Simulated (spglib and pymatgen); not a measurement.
## TmZn₅: one structure

The cell below is in an arbitrary setting: basis, origin, orientation and order of atoms are not standard.

```xyz
36
Lattice="-12.1201 3.9924 8.1343 5.2830 4.0459 5.8859 -11.6489 1.6648 -4.0975" Properties=species:S:1:pos:R:3 pbc="T T T"
Tm   -16.8390     7.7999     7.3215
Tm   -15.6827     4.0152     2.1808
Tm    -0.7501     3.3310     2.6569
Tm    -9.6659     2.5440    -2.2085
Tm    -8.0026     2.8269     2.8086
Tm   -10.7357     5.2787     3.5764
Zn    -5.9868     4.8076     1.7404
Zn    -5.8263     4.0957     4.5847
Zn    -4.1693     5.3647     6.4308
Zn    -5.6913     6.4966     8.4801
Zn    -4.3763     3.0789     2.7327
Zn    -8.4998     4.3458     5.3512
Zn    -9.8983     7.6995    11.0055
Zn    -4.5832     0.7932    -0.9654
Zn   -15.1801     8.9142     9.6681
Zn    -7.7949     7.0981     9.7429
Zn    -6.5863     6.3273     5.8355
Zn    -6.4044     4.1195     7.1899
Zn   -12.5764     4.3336     5.8783
Zn   -12.0587     6.9467     5.7200
Zn    -7.6438     3.5387    -0.1056
Zn   -14.4684     6.0307     6.4097
Zn    -8.2962     5.8167     7.7214
Zn   -16.2608     5.9076     4.7511
Zn     3.1165     3.8764     5.5158
Zn   -10.2008     3.9113     0.6840
Zn   -18.8062     6.1373     5.6283
Zn   -13.6193     7.9305     7.6941
Zn   -13.7156     5.6778     3.8739
Zn   -12.3728     5.8044     8.2486
Zn   -12.7578     4.2840     1.4734
Zn   -14.4148     3.0150    -0.3727
Zn    -2.9262     2.0621     0.8807
Zn    -1.7348     5.1019     5.6757
Zn   -10.4364     5.0751     6.7999
Zn    -7.5593     5.9343     3.6269
```

Q: Determine the space group and list the independent atoms.

A: Hexagonal, point group 6/mmm, Pearson symbol hP36; the primitive cell holds 36 atoms. Sites, in one of the equivalent choices of origin:

Space group P6₃/mmc (No. 194); a = b = 8.7370 Å, c = 8.8839 Å, α = β = 90.00°, γ = 120.00°

| atom | site | symmetry | x | y | z |
|---|---|---|---|---|---|
| Tm | 6h | mm2 | 0.1902 | 0.3804 | 0.2500 |
| Zn | 2a | -3m. | 0.0000 | 0.0000 | 0.0000 |
| Zn | 4f | 3m. | 0.3333 | 0.6667 | 0.0158 |
| Zn | 6g | .2/m. | 0.5000 | 0.5000 | 0.5000 |
| Zn | 6h | mm2 | 0.5676 | 0.1352 | 0.2500 |
| Zn | 12k | .m. | 0.3205 | 0.1603 | 0.0932 |

Coordinates from mp-1199856 of the Materials Project (computed, not measured). (spglib and pymatgen; tolerance 0.01 Å.)
